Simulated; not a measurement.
# Converging the field response of a RbMgF3 (001), RbF faces film, part 2 of 3

Aim: a convergence study of the equivalent conductor thickness of a RbMgF3 (001), RbF faces film, with the cost of each setting.

Plane-wave DFT, PBE, built-in PAW (the session's first sound run).

So far, equivalent conductor thickness p/(ε₀AE) (Å): step 2 (run, setting first choice) 6.04; step 4 (single point, box 26.1 Å (run 2)) 6.03; step 5 (single point, box 26.1 Å (run 3)) 6.04; step 6 (run, box 26.1 Å) 6.43; step 7 (single point, box 26.1 Å (run 4)) 6.05.

## Step 8: Single point, box 26.1 Å (run 5)

Contents of input.yaml:

```yaml
crystal:
  lattice:
    - [4.06, 0.0, 0.0]
    - [0.0, 4.06, 0.0]
    - [0.0, 0.0, 26.12]
  atoms:
    - { symbol: Rb, position: [0.0, 0.0, 0.3445635528] }
    - { symbol: F, position: [0.5, 0.5, 0.3445635528] }
    - { symbol: Mg, position: [0.5, 0.5, 0.4222817764] }
    - { symbol: F, position: [0.0, 0.5, 0.4222817764] }
    - { symbol: F, position: [0.5, 0.0, 0.4222817764] }
    - { symbol: Rb, position: [0.0, 0.0, 0.5] }
    - { symbol: F, position: [0.5, 0.5, 0.5] }
    - { symbol: Mg, position: [0.5, 0.5, 0.5777182236] }
    - { symbol: F, position: [0.0, 0.5, 0.5777182236] }
    - { symbol: F, position: [0.5, 0.0, 0.5777182236] }
    - { symbol: Rb, position: [0.0, 0.0, 0.6554364472] }
    - { symbol: F, position: [0.5, 0.5, 0.6554364472] }
kpoints:
  mp_grid: { grid: [3, 3, 1] }
hamiltonian:
  xc: pbe
scf:
  occupations: { method: fixed }
  convergence: { dr2_threshold: 1.0e-10 }
efield:
  axis: 3
  dipole_correction: true
  ramp_position: 0.97
  ramp_width: 0.06
  amplitude: 0.1
output:
  write_potential: true
  write_density: true
  volumetric_format: npy
```

Command:

```bash
$ dft run input.yaml --threads 2 --pin off --max-ram 3072MiB --backend cpu --events-out ev --progress --plain --runs-dir out
```

Numbers of over 12 decimals in the logs are rounded to 6 here.

What it wrote:

```text
[...]
Crystal: 12 atoms, lattice volume = 430.552 Å³
Basis set: ecut = 420 eV, 8439 PW (Γ)
Bands: 60, of which v1, the nominal top of the filled ones, is band 48 counted from 1 (47 counted from 0)
Symmetry: 8 space group operations
k-points: 3 of 9
[...]
--- Band table (eV) ---
  k-point 0: bands = [... 44 lower, -2.5294, -2.5294, -2.1823, -2.1823, 2.8277, 3.5847, 3.7494, 4.9298, ... 8 higher]
  k-point 1: bands = [... 44 lower, -2.6050, -2.5943, -2.3949, -2.3050, 3.8308, 4.6016, 4.7814, 5.9948, ... 8 higher]
  k-point 2: bands = [... 44 lower, -2.6137, -2.4711, -2.3284, -2.1304, 4.7479, 5.4881, 5.7517, 6.8232, ... 8 higher]
[key lines of the parts left out:]
SCF converged after 12 iterations
Free energy (F): -19326.262736 eV
Fermi energy:    -2.130395 eV
Dipole field:    D = 0.023129 V/Å  (p = 0.055033 e·Å, saw-weighted, corrected)
```

It took 1.8 s on 2 threads of AMD EPYC 9R45 (Zen 5), shared host; peak memory 0.63 GiB.

The dipole corresponds to a conductor 6.041 Å thick, -0.00 % from the first choice, at 0.37 times its CPU time.

## Step 9: Run, box 26.1 Å (run 2)

Changes to input.yaml since step 8:

```diff
@@ -19,3 +19,3 @@
 kpoints:
-  mp_grid: { grid: [3, 3, 1] }
+  mp_grid: { grid: [12, 12, 1] }
 hamiltonian:
```

What it wrote:

```text
[...]
Crystal: 12 atoms, lattice volume = 430.552 Å³
Basis set: ecut = 420 eV, 8439 PW (Γ)
Bands: 60, of which v1, the nominal top of the filled ones, is band 48 counted from 1 (47 counted from 0)
Symmetry: 8 space group operations
k-points: 28 of 144
[...]
k-point 0: bands = [... 44 lower, -2.5300, -2.5300, -2.1829, -2.1829, 2.8275, 3.5845, 3.7491, 4.9296, ... 8 higher]
  k-point 1: bands = [... 44 lower, -2.5488, -2.5342, -2.2021, -2.2016, 2.8941, 3.6546, 3.8173, 5.0031, ... 8 higher]
  k-point 2: bands = [... 44 lower, -2.5998, -2.5621, -2.2542, -2.2407, 3.0894, 3.8570, 4.0179, 5.2148, ... 8 higher]
  k-point 27: bands = [... 44 lower, -2.4515, -2.4515, -2.1127, -2.1127, 6.4376, 6.4376, 6.8381, 6.9624, ... 8 higher]
[key lines of the parts left out:]
SCF converged after 12 iterations
Free energy (F): -19326.263587 eV
Fermi energy:    -2.112719 eV
Dipole field:    D = 0.023129 V/Å  (p = 0.055033 e·Å, saw-weighted, corrected)
```

It took 13 s on 2 threads; peak memory 1.1 GiB; 27 s of CPU time.

The dipole corresponds to a conductor 6.041 Å thick, -0.00 % from the first choice, at 3.0 times its CPU time.

## Step 10: Run, box 18.1 Å

The cell differs from the one that the last finished run ended in (c 26.120 → 18.120 Å).

input.yaml, the sections that differ from step 9:

```yaml
crystal:
  lattice:
    - [4.06, 0.0, 0.0]
    - [0.0, 4.06, 0.0]
    - [0.0, 0.0, 18.12]
  atoms:
    - { symbol: Rb, position: [0.0, 0.0, 0.2759381898] }
    - { symbol: F, position: [0.5, 0.5, 0.2759381898] }
    - { symbol: Mg, position: [0.5, 0.5, 0.3879690949] }
    - { symbol: F, position: [0.0, 0.5, 0.3879690949] }
    - { symbol: F, position: [0.5, 0.0, 0.3879690949] }
    - { symbol: Rb, position: [0.0, 0.0, 0.5] }
    - { symbol: F, position: [0.5, 0.5, 0.5] }
    - { symbol: Mg, position: [0.5, 0.5, 0.6120309051] }
    - { symbol: F, position: [0.0, 0.5, 0.6120309051] }
    - { symbol: F, position: [0.5, 0.0, 0.6120309051] }
    - { symbol: Rb, position: [0.0, 0.0, 0.7240618102] }
    - { symbol: F, position: [0.5, 0.5, 0.7240618102] }
kpoints:
  mp_grid: { grid: [6, 6, 1] }
# hamiltonian, scf, efield, output: as in step 9
```

What it wrote:

```text
[...]
Crystal: 12 atoms, lattice volume = 298.683 Å³
Basis set: ecut = 420 eV, 5845 PW (Γ)
Bands: 60, of which v1, the nominal top of the filled ones, is band 48 counted from 1 (47 counted from 0)
Symmetry: 8 space group operations
k-points: 10 of 36
[...]
k-point 0: bands = [... 44 lower, -0.8371, -0.8371, -0.4900, -0.4900, 4.5826, 5.3512, 6.5565, 7.7328, ... 8 higher]
  k-point 1: bands = [... 44 lower, -0.9069, -0.8691, -0.5613, -0.5477, 4.8493, 5.6221, 6.9663, 8.0058, ... 8 higher]
  k-point 2: bands = [... 44 lower, -0.9126, -0.9018, -0.7025, -0.6125, 5.5900, 6.3596, 7.8978, 8.1363, ... 8 higher]
  k-point 9: bands = [... 44 lower, -0.7585, -0.7585, -0.4198, -0.4198, 8.1435, 8.1435, 8.5508, 8.6436, ... 8 higher]
[key lines of the parts left out:]
SCF converged after 12 iterations
Free energy (F): -19326.262733 eV
Fermi energy:    -0.419778 eV
Dipole field:    D = 0.033334 V/Å  (p = 0.055021 e·Å, saw-weighted, corrected)
```

It took 3.3 s on 2 threads; peak memory 0.63 GiB.

The dipole corresponds to a conductor 6.040 Å thick, -0.02 % from the first choice, at 0.70 times its CPU time.

## Step 11: Run, box 22.1 Å

The cell differs from the one that the last finished run ended in (c 18.120 → 22.120 Å).

input.yaml, the sections that differ from step 10:

```yaml
crystal:
  lattice:
    - [4.06, 0.0, 0.0]
    - [0.0, 4.06, 0.0]
    - [0.0, 0.0, 22.12]
  atoms:
    - { symbol: Rb, position: [0.0, 0.0, 0.3164556962] }
    - { symbol: F, position: [0.5, 0.5, 0.3164556962] }
    - { symbol: Mg, position: [0.5, 0.5, 0.4082278481] }
    - { symbol: F, position: [0.0, 0.5, 0.4082278481] }
    - { symbol: F, position: [0.5, 0.0, 0.4082278481] }
    - { symbol: Rb, position: [0.0, 0.0, 0.5] }
    - { symbol: F, position: [0.5, 0.5, 0.5] }
    - { symbol: Mg, position: [0.5, 0.5, 0.5917721519] }
    - { symbol: F, position: [0.0, 0.5, 0.5917721519] }
    - { symbol: F, position: [0.5, 0.0, 0.5917721519] }
    - { symbol: Rb, position: [0.0, 0.0, 0.6835443038] }
    - { symbol: F, position: [0.5, 0.5, 0.6835443038] }
# kpoints, hamiltonian, scf, efield, output: as in step 10
```

What it wrote:

```text
[...]
Crystal: 12 atoms, lattice volume = 364.617 Å³
Basis set: ecut = 420 eV, 7137 PW (Γ)
Bands: 60, of which v1, the nominal top of the filled ones, is band 48 counted from 1 (47 counted from 0)
Symmetry: 8 space group operations
k-points: 10 of 36
[...]
k-point 0: bands = [... 44 lower, -1.8365, -1.8365, -1.4894, -1.4894, 3.5486, 4.2763, 4.8988, 6.1085, ... 8 higher]
  k-point 1: bands = [... 44 lower, -1.9064, -1.8686, -1.5607, -1.5472, 3.8119, 4.5473, 5.1943, 6.4870, ... 8 higher]
  k-point 2: bands = [... 44 lower, -1.9120, -1.9013, -1.7020, -1.6120, 4.5521, 5.2905, 5.9796, 7.0514, ... 8 higher]
  k-point 9: bands = [... 44 lower, -1.7580, -1.7580, -1.4193, -1.4193, 7.1352, 7.1352, 7.5376, 7.6566, ... 8 higher]
[key lines of the parts left out:]
SCF converged after 12 iterations
Free energy (F): -19326.262933 eV
Fermi energy:    -1.419265 eV
Dipole field:    D = 0.027311 V/Å  (p = 0.055031 e·Å, saw-weighted, corrected)
```

Run time: 3.9 s. Hardware: 2 threads; peak memory 0.69 GiB.

The dipole corresponds to a conductor 6.041 Å thick, -0.00 % from the first choice, at 0.85 times its CPU time.

## Step 12: Run, box 34.1 Å

The cell differs from the one that the last finished run ended in (c 22.120 → 34.120 Å).

input.yaml, the sections that differ from step 11:

```yaml
crystal:
  lattice:
    - [4.06, 0.0, 0.0]
    - [0.0, 4.06, 0.0]
    - [0.0, 0.0, 34.12]
  atoms:
    - { symbol: Rb, position: [0.0, 0.0, 0.3810082063] }
    - { symbol: F, position: [0.5, 0.5, 0.3810082063] }
    - { symbol: Mg, position: [0.5, 0.5, 0.4405041032] }
    - { symbol: F, position: [0.0, 0.5, 0.4405041032] }
    - { symbol: F, position: [0.5, 0.0, 0.4405041032] }
    - { symbol: Rb, position: [0.0, 0.0, 0.5] }
    - { symbol: F, position: [0.5, 0.5, 0.5] }
    - { symbol: Mg, position: [0.5, 0.5, 0.5594958968] }
    - { symbol: F, position: [0.0, 0.5, 0.5594958968] }
    - { symbol: F, position: [0.5, 0.0, 0.5594958968] }
    - { symbol: Rb, position: [0.0, 0.0, 0.6189917937] }
    - { symbol: F, position: [0.5, 0.5, 0.6189917937] }
# kpoints, hamiltonian, scf, efield, output: as in step 11
```

What it wrote:

```text
[...]
Crystal: 12 atoms, lattice volume = 562.420 Å³
Basis set: ecut = 420 eV, 11027 PW (Γ)
Bands: 60, of which v1, the nominal top of the filled ones, is band 48 counted from 1 (47 counted from 0)
Symmetry: 8 space group operations
k-points: 10 of 36
[...]
k-point 0: bands = [... 44 lower, -3.4292, -3.4292, -3.0822, -3.0822, 1.9067, 2.3923, 2.6887, 3.3080, ... 8 higher]
  k-point 1: bands = [... 44 lower, -3.4990, -3.4613, -3.1534, -3.1399, 2.1673, 2.6508, 2.9638, 3.5761, ... 8 higher]
  k-point 2: bands = [... 44 lower, -3.5048, -3.4939, -3.2947, -3.2046, 2.9105, 3.4074, 3.7099, 4.3423, ... 8 higher]
  k-point 9: bands = [... 44 lower, -3.3507, -3.3507, -3.0119, -3.0119, 5.5402, 5.5402, 5.9367, 6.0652, ... 8 higher]
[key lines of the parts left out:]
SCF converged after 12 iterations
Free energy (F): -19326.262766 eV
Fermi energy:    -3.011924 eV
Dipole field:    D = 0.017704 V/Å  (p = 0.055027 e·Å, saw-weighted, corrected)
```

Wall time 6.1 s (2 threads); peak memory 0.95 GiB.

The dipole corresponds to a conductor 6.041 Å thick, -0.01 % from the first choice, at 1.3 times its CPU time.

## Step 13: Single point, box 26.1 Å (run 6)

input.yaml, the sections that differ from step 12:

```yaml
crystal:
  lattice:
    - [4.06, 0.0, 0.0]
    - [0.0, 4.06, 0.0]
    - [0.0, 0.0, 26.12]
  atoms:
    - { symbol: Rb, position: [0.0, 0.0, 0.3445635528] }
    - { symbol: F, position: [0.5, 0.5, 0.3445635528] }
    - { symbol: Mg, position: [0.5, 0.5, 0.4222817764] }
    - { symbol: F, position: [0.0, 0.5, 0.4222817764] }
    - { symbol: F, position: [0.5, 0.0, 0.4222817764] }
    - { symbol: Rb, position: [0.0, 0.0, 0.5] }
    - { symbol: F, position: [0.5, 0.5, 0.5] }
    - { symbol: Mg, position: [0.5, 0.5, 0.5777182236] }
    - { symbol: F, position: [0.0, 0.5, 0.5777182236] }
    - { symbol: F, position: [0.5, 0.0, 0.5777182236] }
    - { symbol: Rb, position: [0.0, 0.0, 0.6554364472] }
    - { symbol: F, position: [0.5, 0.5, 0.6554364472] }
efield:
  axis: 3
  dipole_correction: true
  ramp_position: 0.97
  ramp_width: 0.06
  amplitude: 0.005
# kpoints, hamiltonian, scf, output: as in step 12
```

What it wrote:

```text
[...]
Crystal: 12 atoms, lattice volume = 430.552 Å³
Basis set: ecut = 420 eV, 8439 PW (Γ)
Bands: 60, of which v1, the nominal top of the filled ones, is band 48 counted from 1 (47 counted from 0)
Symmetry: 8 space group operations
k-points: 10 of 36
[...]
k-point 0: bands = [... 44 lower, -2.3677, -2.3677, -2.3464, -2.3464, 3.1899, 3.2552, 4.0588, 4.7662, ... 8 higher]
  k-point 1: bands = [... 44 lower, -2.4391, -2.4360, -2.4164, -2.3824, 3.4625, 3.5171, 4.3271, 5.0409, ... 8 higher]
  k-point 2: bands = [... 44 lower, -2.5815, -2.5549, -2.4686, -2.4413, 4.2088, 4.2545, 5.0940, 5.8120, ... 8 higher]
  k-point 9: bands = [... 44 lower, -2.3042, -2.3042, -2.2630, -2.2630, 6.6697, 6.6697, 6.7439, 6.7439, ... 8 higher]
[key lines of the parts left out:]
SCF converged after 12 iterations
Free energy (F): -19326.260895 eV
Fermi energy:    -2.263034 eV
Dipole field:    D = 0.001156 V/Å  (p = 0.002751 e·Å, saw-weighted, corrected)
```

The job ended after 4.6 s (2 threads; peak memory 0.8 GiB; 8.8 s of CPU time).

The dipole corresponds to a conductor 6.041 Å thick, -0.01 % from the first choice, at 0.99 times its CPU time.

## Step 14: Run, box 26.1 Å (run 3)

Changes to input.yaml since step 13:

```diff
@@ -30,3 +30,3 @@
   ramp_width: 0.06
-  amplitude: 0.005
+  amplitude: 0.03
 output:
```

What it wrote:

```text
[...]
Crystal: 12 atoms, lattice volume = 430.552 Å³
Basis set: ecut = 420 eV, 8439 PW (Γ)
Bands: 60, of which v1, the nominal top of the filled ones, is band 48 counted from 1 (47 counted from 0)
Symmetry: 8 space group operations
k-points: 10 of 36
[...]
k-point 0: bands = [... 44 lower, -2.4095, -2.4095, -2.3046, -2.3046, 3.1051, 3.3372, 4.0225, 4.7940, ... 8 higher]
  k-point 1: bands = [... 44 lower, -2.4800, -2.4643, -2.3753, -2.3534, 3.3720, 3.6050, 4.2907, 5.0686, ... 8 higher]
  k-point 2: bands = [... 44 lower, -2.6207, -2.5156, -2.4998, -2.4094, 4.1142, 4.3467, 5.0570, 5.8401, ... 8 higher]
  k-point 9: bands = [... 44 lower, -2.3375, -2.3375, -2.2295, -2.2295, 6.6208, 6.6208, 6.7916, 6.7916, ... 8 higher]
[key lines of the parts left out:]
SCF converged after 12 iterations
Free energy (F): -19326.261136 eV
Fermi energy:    -2.229509 eV
Dipole field:    D = 0.006938 V/Å  (p = 0.016509 e·Å, saw-weighted, corrected)
```

It took 4.6 s on 2 threads; peak memory 0.77 GiB.

The dipole corresponds to a conductor 6.041 Å thick, -0.00 % from the first choice, at 0.99 times its CPU time.

## Step 15: Run, box 26.1 Å (run 4)

Changes to input.yaml since step 14:

```diff
@@ -30,3 +30,3 @@
   ramp_width: 0.06
-  amplitude: 0.03
+  amplitude: 0.3
 output:
```

What it wrote:

```text
[...]
Crystal: 12 atoms, lattice volume = 430.552 Å³
Basis set: ecut = 420 eV, 8439 PW (Γ)
Bands: 60, of which v1, the nominal top of the filled ones, is band 48 counted from 1 (47 counted from 0)
Symmetry: 8 space group operations
k-points: 10 of 36
[...]
k-point 0: bands = [... 44 lower, -2.7623, -2.3176, -1.8342, -1.8342, 1.8862, 2.6947, 4.2208, 4.4518, ... 8 higher]
  k-point 1: bands = [... 44 lower, -2.8225, -2.2994, -1.9065, -1.9035, 2.1406, 2.9560, 4.5270, 4.7503, ... 8 higher]
  k-point 2: bands = [... 44 lower, -2.8289, -2.2847, -2.0492, -1.9950, 2.8887, 3.7020, 5.2984, 5.5376, ... 8 higher]
  k-point 9: bands = [... 44 lower, -2.3750, -2.3567, -1.7704, -1.7704, 5.8539, 5.8539, 6.0963, 6.3639, ... 8 higher]
[key lines of the parts left out:]
SCF converged after 12 iterations
Free energy (F): -19326.285657 eV
Fermi energy:    -1.770427 eV
Dipole field:    D = 0.069414 V/Å  (p = 0.165161 e·Å, saw-weighted, corrected)
```

It took 4.7 s on 2 threads; peak memory 0.8 GiB; 9 s of CPU time.

The dipole corresponds to a conductor 6.044 Å thick, +0.04 % from the first choice, at 1.0 times its CPU time.

## Step 16: Run, box 26.1 Å (run 5)

Changes to input.yaml since step 15:

```diff
@@ -24,3 +24,3 @@
   occupations: { method: fixed }
-  convergence: { dr2_threshold: 1.0e-10 }
+  convergence: { dr2_threshold: 0.0001 }
 efield:
@@ -30,3 +30,3 @@
   ramp_width: 0.06
-  amplitude: 0.3
+  amplitude: 0.1
 output:
```

What it wrote:

```text
[...]
Crystal: 12 atoms, lattice volume = 430.552 Å³
Basis set: ecut = 420 eV, 8439 PW (Γ)
Bands: 60, of which v1, the nominal top of the filled ones, is band 48 counted from 1 (47 counted from 0)
Symmetry: 8 space group operations
k-points: 10 of 36
[...]
k-point 0: bands = [... 44 lower, -2.5312, -2.5312, -2.1841, -2.1841, 2.8280, 3.5846, 3.7507, 4.9307, ... 8 higher]
  k-point 1: bands = [... 44 lower, -2.6010, -2.5632, -2.2554, -2.2419, 3.0900, 3.8572, 4.0195, 5.2160, ... 8 higher]
  k-point 2: bands = [... 44 lower, -2.6066, -2.5959, -2.3966, -2.3067, 3.8312, 4.6016, 4.7828, 5.9959, ... 8 higher]
  k-point 9: bands = [... 44 lower, -2.4527, -2.4527, -2.1139, -2.1139, 6.4377, 6.4377, 6.8385, 6.9622, ... 8 higher]
[key lines of the parts left out:]
SCF converged after 8 iterations
Free energy (F): -19326.263639 eV
Fermi energy:    -2.113885 eV
Dipole field:    D = 0.023117 V/Å  (p = 0.055005 e·Å, saw-weighted, corrected)
```

The job ended after 4.2 s (2 threads; peak memory 0.79 GiB; 8.2 s of CPU time).

The dipole corresponds to a conductor 6.038 Å thick, -0.05 % from the first choice, at 0.91 times its CPU time.

## Step 17: Run, box 26.1 Å (run 6)

Changes to input.yaml since step 16:

```diff
@@ -24,3 +24,3 @@
   occupations: { method: fixed }
-  convergence: { dr2_threshold: 0.0001 }
+  convergence: { dr2_threshold: 1.0e-06 }
 efield:
```

What it wrote:

```text
[...]
Crystal: 12 atoms, lattice volume = 430.552 Å³
Basis set: ecut = 420 eV, 8439 PW (Γ)
Bands: 60, of which v1, the nominal top of the filled ones, is band 48 counted from 1 (47 counted from 0)
Symmetry: 8 space group operations
k-points: 10 of 36
[...]
k-point 0: bands = [... 44 lower, -2.5305, -2.5305, -2.1835, -2.1835, 2.8272, 3.5842, 3.7496, 4.9297, ... 8 higher]
  k-point 1: bands = [... 44 lower, -2.6004, -2.5626, -2.2548, -2.2413, 3.0891, 3.8566, 4.0184, 5.2150, ... 8 higher]
  k-point 2: bands = [... 44 lower, -2.6061, -2.5953, -2.3960, -2.3061, 3.8303, 4.6011, 4.7817, 5.9948, ... 8 higher]
  k-point 9: bands = [... 44 lower, -2.4520, -2.4520, -2.1133, -2.1133, 6.4375, 6.4375, 6.8378, 6.9622, ... 8 higher]
[key lines of the parts left out:]
SCF converged after 9 iterations
Free energy (F): -19326.263640 eV
Fermi energy:    -2.113319 eV
Dipole field:    D = 0.023126 V/Å  (p = 0.055026 e·Å, saw-weighted, corrected)
```

Elapsed: 4.4 s, on 2 threads; peak memory 0.79 GiB.

The dipole corresponds to a conductor 6.041 Å thick, -0.01 % from the first choice, at 0.95 times its CPU time.

## Step 18: Single point, box 26.1 Å (run 7)

Changes to input.yaml since step 17:

```diff
@@ -24,3 +24,3 @@
   occupations: { method: fixed }
-  convergence: { dr2_threshold: 1.0e-06 }
+  convergence: { dr2_threshold: 1.0e-08 }
 efield:
```

What it wrote:

```text
[...]
Crystal: 12 atoms, lattice volume = 430.552 Å³
Basis set: ecut = 420 eV, 8439 PW (Γ)
Bands: 60, of which v1, the nominal top of the filled ones, is band 48 counted from 1 (47 counted from 0)
Symmetry: 8 space group operations
k-points: 10 of 36
[...]
k-point 0: bands = [... 44 lower, -2.5300, -2.5300, -2.1829, -2.1829, 2.8276, 3.5846, 3.7493, 4.9297, ... 8 higher]
  k-point 1: bands = [... 44 lower, -2.5998, -2.5621, -2.2542, -2.2407, 3.0895, 3.8571, 4.0181, 5.2150, ... 8 higher]
  k-point 2: bands = [... 44 lower, -2.6055, -2.5948, -2.3954, -2.3055, 3.8307, 4.6015, 4.7813, 5.9948, ... 8 higher]
  k-point 9: bands = [... 44 lower, -2.4515, -2.4515, -2.1127, -2.1127, 6.4377, 6.4377, 6.8382, 6.9624, ... 8 higher]
[key lines of the parts left out:]
SCF converged after 10 iterations
Free energy (F): -19326.263640 eV
Fermi energy:    -2.112727 eV
Dipole field:    D = 0.023129 V/Å  (p = 0.055033 e·Å, saw-weighted, corrected)
```

The job ended after 4.5 s (2 threads; peak memory 0.8 GiB; 8.7 s of CPU time).

The dipole corresponds to a conductor 6.041 Å thick, +0.00 % from the first choice, at 0.97 times its CPU time.

(Continued in part 3 of 3.)

[Logs are printed without paths, hosts, clocks, repeated set-up lines and the standing remarks that a program may print on its own settings, such as how far it seeks lower states.]

[Hosts, paths, dates, database ids (printed as entryN), source tags and the programs' standing remarks are cut or masked in the printed files.]

[Maps of the electrostatic potential energy from the program leave out the sawtooth potential of an applied field or a dipole correction, so their vacuum need not be flat; planar profiles and work functions include it.]
